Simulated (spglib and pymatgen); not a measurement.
Film: Na3(GePt)4, I-43m (No. 217), a = b = c = 7.6355 Å, α = β = γ = 90.00°.

Substrate: SrTiO3, Pm-3m (No. 221), a = b = c = 3.9127 Å, α = β = γ = 90.00°; face (111).

### Question
How well do low-index faces of Na3(GePt)4 match SrTiO3 (111)? Give a small common cell within about 3 % in length and 1 % in angle.

### Answer
This is not unique; one that fits is lattice matching after Zur and McGill, cells up to 250 Å², about 3 % in length and 1 % in angle, strain as put on the film; geometry alone, chemistry at the interface ignored.

```json
[
 {"film face": "(001)", "film meshes": "none", "substrate meshes": "–", "area (Å²)": "–", "side 1 (Å)": "–", "side 2 (Å)": "–", "angle (°)": "–", "strain 1 (%)": "–", "strain 2 (%)": "–"},
 {"film face": "(110)", "film meshes": "5", "substrate meshes": "8", "area (Å²)": "212.1", "side 1 (Å)": "11.07", "side 2 (Å)": "19.95", "angle (°)": "73.9", "strain 1 (%)": "+2.5", "strain 2 (%)": "+0.6"},
 {"film face": "(111)", "film meshes": "1", "substrate meshes": "4", "area (Å²)": "106.1", "side 1 (Å)": "11.07", "side 2 (Å)": "11.07", "angle (°)": "60.0", "strain 1 (%)": "+2.5", "strain 2 (%)": "+2.5"},
 {"film face": "(211)", "film meshes": "none", "substrate meshes": "–", "area (Å²)": "–", "side 1 (Å)": "–", "side 2 (Å)": "–", "angle (°)": "–", "strain 1 (%)": "–", "strain 2 (%)": "–"}
]
```

SrTiO3: The structure is the DFT-relaxed one (GGA, GGA+U or r2SCAN) of Materials Project entry mp-5229.

Structure: Materials Project mp-21199, relaxed with DFT. By spglib and pymatgen, symprec 0.01 Å.
